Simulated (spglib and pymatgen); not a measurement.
This cell was written in a non-standard basis with a shifted origin.

```cif
data_Ga12Gd2
_chemical_formula_sum 'Ga12 Gd2'
_space_group_name_H-M_alt 'P 1'
_space_group_IT_number 1
_cell_length_a 5.94223
_cell_length_b 9.60849
_cell_length_c 11.29748
_cell_angle_alpha 78.467
_cell_angle_beta 58.266
_cell_angle_gamma 128.202
loop_
_space_group_symop_operation_xyz
  'x, y, z'
loop_
_atom_site_label
_atom_site_type_symbol
_atom_site_fract_x
_atom_site_fract_y
_atom_site_fract_z
_atom_site_occupancy
Ga1 Ga 0.77899 0.10660 0.99197 1
Ga2 Ga 0.00541 0.22418 0.68755 1
Ga3 Ga 0.18531 0.40408 0.18755 1
Ga4 Ga 0.58521 0.91282 0.49197 1
Ga5 Ga 0.60551 0.71544 0.38313 1
Ga6 Ga 0.41173 0.52166 0.88313 1
Ga7 Ga 0.88783 0.60660 0.49197 1
Ga8 Ga 0.50541 0.72418 0.18755 1
Ga9 Ga 0.49667 0.21544 0.88313 1
Ga10 Ga 0.30289 0.02166 0.38313 1
Ga11 Ga 0.68531 0.90408 0.68755 1
Ga12 Ga 0.69405 0.41282 0.99197 1
Gd1 Gd 0.34536 0.06413 0.68755 1
Gd2 Gd 0.84536 0.56413 0.18755 1
```

Question: Determine the space group and list the independent atoms.

Answer: Tetragonal, point group 4/mmm, Pearson symbol tP14; the primitive cell holds 14 atoms. Sites, in one of the equivalent choices of origin:

Space group P4/nbm, origin choice 1 (No. 125); a = b = 5.942 Å, c = 7.551 Å, α = β = γ = 90.00°

```tsv
atom	site	symmetry	x	y	z
Gd	2d	-42m	0.0000	0.5000	0.5000
Ga	4g	4..	0.0000	0.0000	0.3399
Ga	8m	..m	0.3044	0.1956	0.1531
```

Coordinates from mp-1104838 of the Materials Project (computed, not measured). Worked out with spglib and pymatgen to 0.01 Å.
